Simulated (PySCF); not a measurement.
Gas-phase reaction: S₂ + 2 H ⇌ H₂S₂

Method: PySCF energies plus ideal-gas RRHO corrections (1 bar). † marks an energy on the PBE0/def2-TZVP geometry and frequencies; other levels use their own. MP2 freezes the core. 6-31G* has spherical d functions here. Open shells (unrestricted): S₂ (multiplicity 3), H (multiplicity 2); the rest are closed-shell singlets. B3LYP is the form with VWN-RPA correlation. MP2 isn't extrapolated to the basis-set limit.

LDA/def2-TZVP† gives ΔH°(298 K) = -593 kJ.

Question: What do B3LYP/6-31G*, PBE0/def2-QZVP†, MP2/def2-TZVPP† give?

Answer: B3LYP/6-31G*: -514 kJ; PBE0/def2-QZVP†: -524 kJ; MP2/def2-TZVPP†: -518 kJ. For scale, ΔH°(298 K) is -593 kJ at this level, -552 kJ at ωB97M-V/def2-TZVP†, and runs from -626 to -385 kJ over the 20 levels computed.
